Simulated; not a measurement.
Space group P4/nmm, origin choice 1 (No. 129); a = b = 3.7949 Å, c = 7.2220 Å, α = β = γ = 90.00°

```tsv
atom	site	symmetry	x	y	z
Ta	2a	-4m2	0.0000	0.0000	0.0000
Ta	2c	4mm	0.5000	0.0000	0.3574
Ge	2c	4mm	0.0000	0.5000	0.2773
```

List the spots of the zero-order Laue zone for the beam along [110].

one of each Friedel pair, out to 0.76 1/Å (kinematic intensities, thin crystal, no double diffraction; above 0.5 % of the strongest):

| hkl | g (1/Å) | d (Å) | I (%) |
|---|---|---|---|
| 001 | 0.138 | 7.222 | 4.8 |
| 002 | 0.277 | 3.611 | 2.0 |
| 1 -1 0 | 0.373 | 2.683 | 8.1 |
| 1 -1 1 | 0.398 | 2.515 | 67 |
| 1 -1 -1 | 0.398 | 2.515 | 67 |
| 003 | 0.415 | 2.407 | 100 |
| 1 -1 2 | 0.464 | 2.154 | 54 |
| 1 -1 -2 | 0.464 | 2.154 | 54 |
| 004 | 0.554 | 1.806 | 3.5 |
| 1 -1 4 | 0.668 | 1.498 | 21 |
| 1 -1 -4 | 0.668 | 1.498 | 21 |
| 005 | 0.692 | 1.444 | 6.0 |
| 2 -2 0 | 0.745 | 1.342 | 48 |
| 2 -2 1 | 0.758 | 1.319 | 0.6 |
| 2 -2 -1 | 0.758 | 1.319 | 0.6 |

Relaxed structure: PBE, not spin-polarised, no dispersion term. These elements were put into this structure type; it need not be a real phase. (spglib and pymatgen; tolerance 0.01 Å.)
